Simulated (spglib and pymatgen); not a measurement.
GeF$_{2}$ in P2₁2₁2₁

Space group P2₁2₁2₁ (No. 19); a = 4.6916 Å, b = 5.0021 Å, c = 8.0702 Å, α = β = γ = 90.00°

| atom | site | symmetry | x | y | z |
|---|---|---|---|---|---|
| Ge | 4a | 1 | 0.2420 | 0.0121 | 0.1242 |
| F | 4a | 1 | 0.1003 | 0.2530 | 0.2819 |
| F | 4a | 1 | 0.4648 | 0.3833 | 0.0283 |

Question: List all atoms of the conventional cell.

Answer: 12 atoms, in fractional coordinates:

```json
[
 {"atom": "Ge", "x": "0.2420", "y": "0.0121", "z": "0.1242"},
 {"atom": "Ge", "x": "0.2580", "y": "0.9879", "z": "0.6242"},
 {"atom": "Ge", "x": "0.7420", "y": "0.4879", "z": "0.8758"},
 {"atom": "Ge", "x": "0.7580", "y": "0.5121", "z": "0.3758"},
 {"atom": "F", "x": "0.1003", "y": "0.2530", "z": "0.2819"},
 {"atom": "F", "x": "0.3997", "y": "0.7470", "z": "0.7819"},
 {"atom": "F", "x": "0.6003", "y": "0.2470", "z": "0.7181"},
 {"atom": "F", "x": "0.8997", "y": "0.7530", "z": "0.2181"},
 {"atom": "F", "x": "0.0352", "y": "0.6167", "z": "0.5283"},
 {"atom": "F", "x": "0.4648", "y": "0.3833", "z": "0.0283"},
 {"atom": "F", "x": "0.5352", "y": "0.8833", "z": "0.4717"},
 {"atom": "F", "x": "0.9648", "y": "0.1167", "z": "0.9717"}
]
```

The structure is the DFT-relaxed one (GGA, GGA+U or r2SCAN) of Materials Project entry mp-7595. Worked out with spglib and pymatgen to 0.01 Å.
